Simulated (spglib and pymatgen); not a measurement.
Simulated powder pattern, Fe Kα, λ = 1.93735 Å (kinematic, ideal powder, no thermal factors, no anomalous dispersion; the 14 strongest lines at most, above 1 %, up to 2θ = 90°):

| 2θ (°) | I/Imax (%) |
|---|---|
| 33.01 | 47 |
| 41.79 | 15 |
| 44.16 | 100 |
| 48.41 | 37 |
| 50.98 | 31 |
| 51.36 | 28 |
| 51.87 | 60 |
| 52.50 | 39 |
| 58.97 | 9.4 |
| 69.25 | 7.4 |
| 74.18 | 22 |
| 76.52 | 18 |
| 77.96 | 17 |
| 81.09 | 10 |

### Question
To which candidate does the pattern belong?
(A) Tb2ZnNi2, Immm (No. 71), a = 4.2348 Å, b = 5.3179 Å, c = 8.0696 Å, α = β = γ = 90.00°
(B) CeZnGa, P6₃/mmc (No. 194), a = b = 4.4724 Å, c = 7.4637 Å, α = β = 90.00°, γ = 120.00°
(C) CeZnSi, P-6m2 (No. 187), a = b = 4.1646 Å, c = 4.2695 Å, α = β = 90.00°, γ = 120.00°
(D) Ce2ZnNi2, Immm (No. 71), a = 4.3802 Å, b = 5.4315 Å, c = 7.8723 Å, α = β = γ = 90.00°

### Answer
D, Ce2ZnNi2, Immm (No. 71), a = 4.3802 Å, b = 5.4315 Å, c = 7.8723 Å, α = β = γ = 90.00°

Other candidates: CeZnGa, DFT-relaxed, Materials Project mp-1018671; CeZnSi, DFT-relaxed, Materials Project mp-1226464; Tb2ZnNi2, DFT-relaxed, Materials Project mp-13535.

Coordinates from mp-574021 of the Materials Project (computed, not measured). By spglib and pymatgen, symprec 0.01 Å.
